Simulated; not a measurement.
**Worked example: self-consistent single point of Rb3Cu2F7 (I4/mmm, 12 atoms in the cell) in the unnamed code**

Computed with PBEsol, default PAW files made with PBE (plane waves; the unnamed code).

Input as run:

Input for the unnamed code:
```yaml
# Rb3Cu2F7
crystal:
  lattice:
    - [-2.015296, 2.015296, 10.531215]
    - [2.015296, -2.015296, 10.531215]
    - [2.015296, 2.015296, -10.531215]
  atoms:
    - { symbol: Rb, position_ang: [0.000000, 0.000000, 10.531215] }
    - { symbol: Rb, position_ang: [-0.000000, 0.000000, 6.638878] }
    - { symbol: Rb, position_ang: [0.000000, -0.000000, 14.423552] }
    - { symbol: Cu, position_ang: [0.000000, -0.000000, 2.059906] }
    - { symbol: Cu, position_ang: [-0.000000, 0.000000, 19.002524] }
    - { symbol: F, position_ang: [0.000000, 0.000000, 0.000000] }
    - { symbol: F, position_ang: [0.000000, 2.015296, 2.017781] }
    - { symbol: F, position_ang: [2.015296, 0.000000, 2.017781] }
    - { symbol: F, position_ang: [2.015296, 0.000000, 8.513434] }
    - { symbol: F, position_ang: [0.000000, 2.015296, 8.513434] }
    - { symbol: F, position_ang: [0.000000, -0.000000, 4.077686] }
    - { symbol: F, position_ang: [-0.000000, 0.000000, 16.984744] }
basis:
  ecutwfc: 420.0
kpoints:
  mp_grid:
    grid: [6, 6, 6]
    shift: [0.5, 0.5, 0.5]
hamiltonian:
  xc: pbesol
  pseudopotentials:
    kind: paw
scf:
  occupations:
    method: cold
    width: 0.1
output:
  forces: true
  eigenvalues: true
  stress: true
```

Output, abridged:

```
WARN dft: RAYON_NUM_THREADS=1 ignored (pool sized by the plan → 1); use --threads N
basis.fft_grid_basis auto: the FFT boxes are laid along the combinations [[1, 0, 1], [0, 1, 1], [0, 0, 1]] of the cell's own vectors, 4.031, 4.031 and 10.910 Å …
Pseudopotentials: kind: paw
Pseudopotential: Rb, paw, valence charge 9
Pseudopotential: Cu, paw, valence charge 19
Pseudopotential: F, paw, valence charge 7
Crystal: 12 atoms, lattice volume = 171.087 Å³
Basis set: ecut = 420 eV, 3383 PW (Γ), FFT grids on a1+a3, a2+a3, a3, exchange–correlation on 54×54×150 points (8 copies of the dense FFT grid, shifted against one another)
Bands: 69, of which v1, the nominal top of the filled ones, is band 57 counted from 1 (56 counted from 0)
Symmetry: 16 space group operations
Space group: I4/mmm (ITA 139), of the structure as read, at distance tolerance 5.6e-5 Å
k-points: 28 of 216
PAW frozen core: Rb, regenerated for the run's functional, and the local potential with it
PAW frozen core: Cu, regenerated for the run's functional, and the local potential with it
PAW frozen core: F, regenerated for the run's functional, and the local potential with it
Initial density: superposition of atomic densities (neutral atoms: chi_scale 0, normalization atom), corrected by the library's trained network
Initial wavefunctions: pseudopotential atomic-orbital guess
Eigensolver: davidson
Functional: x = pbesol(κ = 0.804, μ = 0.12345679012345678), c = pbesol(β = 0.046)
SCF iter   1: F=—  HF=-28437.949304 eV  |F-HF|=—  |Δ(HF+E_count)|=         —  Δρ=1.55e-2  dr2=2.51e-1  ethr=1.77e-3  ⟨swp⟩=5.9  Hψ=7439  notcnv=0  defer=108
all-band conjugate gradients solve this SCF's bands
preconditioner: auto → LDOS
SCF iter   2: F=—  HF=-28438.022831 eV  |F-HF|=—  |Δ(HF+E_count)|=   7.35e-2  S|Δr|=    0.00e0  Δρ=2.13e-2  dr2=3.97e-1  ethr=2.20e-4  ⟨swp⟩=2.1  Hψ=4004  notcnv=0  defer=174
SCF iter   3: F=—  HF=-28437.887608 eV  |F-HF|=—  |Δ(HF+E_count)|=   1.35e-1  S|Δr|=    0.00e0  Δρ=6.35e-3  dr2=3.81e-2  ethr=2.20e-4  ⟨swp⟩=2.1  Hψ=3101  notcnv=0  defer=174
SCF iter   4: F=—  HF=-28437.876980 eV  |F-HF|=—  |Δ(HF+E_count)|=   1.06e-2  S|Δr|=    0.00e0  Δρ=2.17e-3  dr2=6.93e-3  ethr=3.34e-5  ⟨swp⟩=2.0  Hψ=3264  notcnv=0  defer=173
SCF iter   5: F=—  HF=-28437.875990 eV  |F-HF|=—  |Δ(HF+E_count)|=   9.90e-4  S|Δr|=    0.00e0  Δρ=1.34e-3  dr2=2.47e-3  ethr=6.08e-6  ⟨swp⟩=1.0  Hψ=1758  notcnv=0  defer=173
SCF iter   6: F=—  HF=-28437.875819 eV  |F-HF|=—  |Δ(HF+E_count)|=   1.71e-4  S|Δr|=    0.00e0  Δρ=8.45e-4  dr2=8.51e-4  ethr=2.17e-6  ⟨swp⟩=2.0  Hψ=2550  notcnv=0  defer=173
SCF iter   7: F=—  HF=-28437.875720 eV  |F-HF|=—  |Δ(HF+E_count)|=   9.91e-5  S|Δr|=    0.00e0  Δρ=5.58e-4  dr2=4.23e-4  ethr=7.46e-7  ⟨swp⟩=2.3  Hψ=2933  notcnv=0  defer=173
SCF iter   8: F=—  HF=-28437.875663 eV  |F-HF|=—  |Δ(HF+E_count)|=   5.64e-5  S|Δr|=    0.00e0  Δρ=4.14e-4  dr2=2.19e-4  ethr=3.71e-7  ⟨swp⟩=1.0  Hψ=1758  notcnv=0  defer=173
SCF iter   9: F=—  HF=-28437.875636 eV  |F-HF|=—  |Δ(HF+E_count)|=   2.74e-5  S|Δr|=    0.00e0  Δρ=2.08e-4  dr2=4.74e-5  ethr=1.92e-7  ⟨swp⟩=2.0  Hψ=2040  notcnv=0  defer=173
SCF iter  10: F=—  HF=-28437.875795 eV  |F-HF|=—  |Δ(HF+E_count)|=   1.60e-4  S|Δr|=    0.00e0  Δρ=1.37e-4  dr2=2.25e-5  ethr=4.16e-8  ⟨swp⟩=1.1  Hψ=1762  notcnv=0  defer=173
SCF iter  11: F=—  HF=-28437.875795 eV  |F-HF|=—  |Δ(HF+E_count)|=   8.67e-7  S|Δr|=    0.00e0  Δρ=8.96e-5  dr2=1.06e-5  ethr=1.97e-8  ⟨swp⟩=1.8  Hψ=1799  notcnv=0  defer=173
SCF iter  12: F=—  HF=-28437.875793 eV  |F-HF|=—  |Δ(HF+E_count)|=   1.63e-6  S|Δr|=    0.00e0  Δρ=2.40e-5  dr2=6.73e-7  ethr=9.33e-9  ⟨swp⟩=2.0  Hψ=2381  notcnv=0  defer=173
SCF iter  13: F=-28437.875793 eV  HF=-28437.875793 eV  |F-HF|=6.76e-9  |Δ(HF+E_count)|=   4.63e-8  S|Δr|=    0.00e0  Δρ=3.29e-6  dr2=1.38e-8  ethr=8.77e-11  ⟨swp⟩=10.2  Hψ=10784  notcnv=0
SCF 1 converged in 13 iterations: F = -28437.875793 eV  dr2 = 1.38e-8
SCF converged after 13 iterations
Stability not checked (fill_not_monotonic)
Free energy (F): -28437.875793 eV
Harris-Foulkes:  -28437.875793 eV  (|F-HF|=6.76e-9)
Internal energy: -28437.855175 eV  (E = F + TS)
E sigma→0 (E₀):  -28437.868920 eV
Entropy (-TS):   -0.020618 eV (-1.718 meV/atom)
Fermi energy:    6.506643 eV
--- Per-component energies (eV) ---
  E_band       = -1346.612893
  E_kinetic    = 2619.141713
  E_local      = -18723.431181  (includes V_loc(G=0)·N_el)
  E_nonlocal   = 1834.878706
  E_hartree    = 7874.895221
  E_xc         = -1116.426360
  E_vxc        = -1349.932771  (∫ρ·V_xc dr)
  E_paw        = -12318.154113  (= ΣΔE_a)
  E_vpaw       = -1477.081942  (= ΣTr[D̂ρ^β])
  E_aug_tail   = 0.015184  (compensation charges beyond the density's cutoff)
  E_ewald      = -8609.854861
  E_core_change = 1.080515  (= ΣΔE_core)
  E_smearing   = -0.020618  (= −TS)
  E_closure    = 0.000000  (closes the sum)
  Σ components = -28437.875793   (vs F -28437.875793, Δ=0.00e0)
--- Forces (eV/Å), atoms counted from 1 ---
  atom   1  Rb    -0.00000000    -0.00000000     0.00000000
  atom   2  Rb     0.00000000     0.00000000    -0.05920790
  atom   3  Rb     0.00000000     0.00000000     0.05920790
  atom   4  Cu     0.00000000     0.00000000    -0.23936262
  atom   5  Cu     0.00000000    -0.00000000     0.23936262
  atom   6  F      0.00000000     0.00000000     0.00000000
  atom   7  F      0.00000000    -0.00000000    -0.07810415
  atom   8  F      0.00000000     0.00000000    -0.07810415
  atom   9  F      0.00000000    -0.00000000     0.07810415
  atom  10  F      0.00000000    -0.00000000     0.07810415
  atom  11  F      0.00000000     0.00000000    -0.62357966
  atom  12  F     -0.00000000    -0.00000000     0.62357966
  max |Σ_I F_I| component: 1.11e-16 eV/Å
--- Stress (GPa, compression-positive) ---
        2.547969       0.000000       0.000000
        0.000000       2.547969       0.000000
        0.000000      -0.000000       2.790919
  P = ⅓ Tr σ = 2.6290 GPa (26.290 kbar)
  The stress holds the Pulay correction. Without it, at fixed plane waves, as pw.x and ABINIT print it: P = 2.0623 GPa
--- Band table (eV; the first three rows and the last of 28) ---
  k-point 0: bands = ["-105.1628", "-105.1628", "-62.7008", "-62.7007", "-62.6973", "-62.6973", "-62.6973", "-62.6973", "-18.1672", "-18.0466", "-17.9351", "-16.1442", "-16.1130", "-15.8225", "-15.8174", "-15.6550", "-15.0890", "-15.0359", [...]
  k-point 1: bands = ["-105.1628", "-105.1628", "-62.7008", "-62.7007", "-62.6973", "-62.6973", "-62.6973", "-62.6973", "-18.0477", "-18.0054", "-17.8558", "-16.0323", "-16.0145", "-15.9064", "-15.8987", "-15.7004", "-15.0973", "-15.0810", [...]
  k-point 2: bands = ["-105.1628", "-105.1628", "-62.7008", "-62.7007", "-62.6974", "-62.6974", "-62.6974", "-62.6974", "-17.9956", "-17.9940", "-17.8242", "-15.9476", "-15.9475", "-15.9386", "-15.9385", "-15.7430", "-15.0930", "-15.0917", [...]
  k-point 27: bands = ["-105.1628", "-105.1628", "-62.7008", "-62.7007", "-62.6973", "-62.6973", "-62.6972", "-62.6972", "-18.1811", "-18.0958", "-17.9383", "-16.1626", "-16.1365", "-15.8024", "-15.7987", "-15.6429", "-15.0820", "-15.0212", [...]
```

The run converged in 13 iterations.

The starting cell was generated: these elements placed on a structure prototype, without a prior relaxation; it need not be a known phase or ordering of this composition. Its lattice was rescaled by a random factor within 2.5 % of one. Spin polarisation is off, so a magnetic state, if there is one, cannot be reached. The unnamed code's pressure includes its estimate of the finite-basis (Pulay) stress. Without the estimate this run gives 2.06 GPa. The run gives no clean gap (levels at the Fermi energy touch, overlap or are partly filled at this smearing), which alone does not show that the compound is a metal.
